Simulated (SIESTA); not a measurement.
Band structure of In₃Pd₂ (P1, 5 atoms in the cell).

```yaml
crystal:
  lattice:
    - [4.56122, 0.00000, 0.00000]
    - [-2.28061, 3.95013, 0.00000]
    - [0.00000, 0.00000, 5.56368]
  atoms:
    - { symbol: In, position: [0.99324, 0.99020, 0.00280] }
    - { symbol: In, position: [0.32911, 0.67278, 0.64023] }
    - { symbol: In, position: [0.67875, 0.34259, 0.34094] }
    - { symbol: Pd, position: [0.33209, 0.67451, 0.14445] }
    - { symbol: Pd, position: [0.66681, 0.31991, 0.87157] }
```

Method: GGA PBEsol, numerical atomic orbitals TZP, PseudoDojo PBEsol standard norm-conserving potentials (rewritten from UPF to PSML) (SIESTA 5.4.2).

Settings: XC.functional = GGA; XC.authors = PBEsol; potentials = PseudoDojo PBEsol standard; PAO.BasisSize = TZP; PAO.EnergyShift = 0.01 Ry; MeshCutoff = 300 Ry; kgrid.MonkhorstPack = 5 5 3; OccupationFunction = FD; ElectronicTemperature = 50 meV; MaxSCFIterations = 150; SCF.Mixer.Method = Pulay; SCF.Mixer.Weight = 0.2; SCF.Mixer.History = 6; SCF.DM.Tolerance = 1.0E-05.

The starting cell comes from a database of computed structures (which also holds hypothetical and non-ambient phases and stackings), without a prior relaxation at this level. Its atoms were displaced at random from the sites of space group no. 164. Spin polarisation is off. Values carry the incompleteness of an atom-centred basis.

Levels in eV from the Fermi level, bands 35 to 40:
```
point     35     36     37     38     39    40
-----  -----  -----  -----  -----  -----  ----
Γ      -1.66  -1.59   1.46   1.68   2.43  2.50
M      -2.41  -1.81  -1.64  -1.14   0.66  1.00
K      -2.71  -2.65  -0.76  -0.67   1.13  1.69
A      -2.58   0.65   2.59   2.79   2.87  3.62
L      -2.50  -2.39  -1.72  -0.14   1.42  1.56
H      -2.64  -2.28  -2.04  -1.92  -0.41  5.49
```

Bands cross the Fermi level along this path, so the cell is metallic at this level.

Higher empty bands are left out: an atom-centred basis made for the valence describes them poorly.
